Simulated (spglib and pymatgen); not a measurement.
Simulated powder pattern, Cu Kα, λ = 1.54184 Å (kinematic, ideal powder, no thermal factors, no anomalous dispersion; the 14 strongest lines at most, above 1 %, up to 2θ = 90°):

```json
[
 {"2θ (°)": "4.38", "I/Imax (%)": "18"},
 {"2θ (°)": "8.76", "I/Imax (%)": "15"},
 {"2θ (°)": "13.16", "I/Imax (%)": "100"},
 {"2θ (°)": "33.04", "I/Imax (%)": "65"},
 {"2θ (°)": "37.67", "I/Imax (%)": "13"},
 {"2θ (°)": "40.58", "I/Imax (%)": "35"},
 {"2θ (°)": "47.33", "I/Imax (%)": "15"},
 {"2θ (°)": "51.08", "I/Imax (%)": "8.9"},
 {"2θ (°)": "53.58", "I/Imax (%)": "22"},
 {"2θ (°)": "55.43", "I/Imax (%)": "11"},
 {"2θ (°)": "59.24", "I/Imax (%)": "9.3"},
 {"2θ (°)": "64.41", "I/Imax (%)": "7.7"},
 {"2θ (°)": "88.54", "I/Imax (%)": "6.6"},
 {"2θ (°)": "88.76", "I/Imax (%)": "9.6"}
]
```

Problem. To which candidate does the pattern belong?
A) Ti5Ge4, Pnma (No. 62), a = 6.6540 Å, b = 12.7934 Å, c = 6.7582 Å, α = β = γ = 90.00°
B) WS2, P-3m1 (No. 164), a = b = 3.1832 Å, c = 23.6688 Å, α = β = 90.00°, γ = 120.00°
C) Ti2S, Pnnm (No. 58), a = 11.3512 Å, b = 14.0021 Å, c = 3.3183 Å, α = β = γ = 90.00°
D) TiS2, P-3m1 (No. 164), a = b = 3.4205 Å, c = 20.1829 Å, α = β = 90.00°, γ = 120.00°

Solution. D, TiS2, P-3m1 (No. 164), a = b = 3.4205 Å, c = 20.1829 Å, α = β = 90.00°, γ = 120.00°

Other candidates: Ti5Ge4, DFT-relaxed, Materials Project mp-1198692; Ti2S, DFT-relaxed, Materials Project mp-616559; WS2, DFT-relaxed, Materials Project mp-1023925.

Coordinates from mp-1101258 of the Materials Project (computed, not measured). Worked out with spglib and pymatgen to 0.01 Å.
